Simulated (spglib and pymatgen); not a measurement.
Simulated powder pattern, Cu Kα1, λ = 1.54056 Å (kinematic, ideal powder, no thermal factors, no anomalous dispersion; the 14 strongest lines at most, above 1 %, up to 2θ = 90°):

```
2θ (°)  I/Imax (%)
------  ----------
24.44           92
27.05           61
27.78           46
28.00          100
28.77           35
28.95           23
30.43           62
30.69           28
30.77           29
31.28           36
32.92           25
38.34           20
41.65           25
49.73           21
```

Task: Pick the candidate that matches the pattern.
A. BaCr2AsO10, P-1 (No. 2), a = 7.6163 Å, b = 8.1589 Å, c = 8.2279 Å, α = 117.87°, β = 91.03°, γ = 100.91°
B. BaCdAs2O7, P-1 (No. 2), a = 5.9235 Å, b = 7.4707 Å, c = 7.9011 Å, α = 100.58°, β = 90.72°, γ = 97.35°
C. Ba2CdGe2O7, P-42₁m (No. 113), a = b = 8.6907 Å, c = 5.5583 Å, α = β = γ = 90.00°
D. Ba4Li2(CdAs2)3, Cmcm (No. 63), a = 4.6643 Å, b = 20.6364 Å, c = 17.3745 Å, α = β = γ = 90.00°

Result: B, BaCdAs2O7, P-1 (No. 2), a = 5.9235 Å, b = 7.4707 Å, c = 7.9011 Å, α = 100.58°, β = 90.72°, γ = 97.35°

Other candidates: BaCr2AsO10, DFT-relaxed, Materials Project mp-1193143; Ba2CdGe2O7, DFT-relaxed, Materials Project mp-1214739; Ba4Li2(CdAs2)3, DFT-relaxed, Materials Project mp-1192557.

The structure is the DFT-relaxed one (GGA, GGA+U or r2SCAN) of Materials Project entry mp-1190335. Worked out with spglib and pymatgen to 0.01 Å.
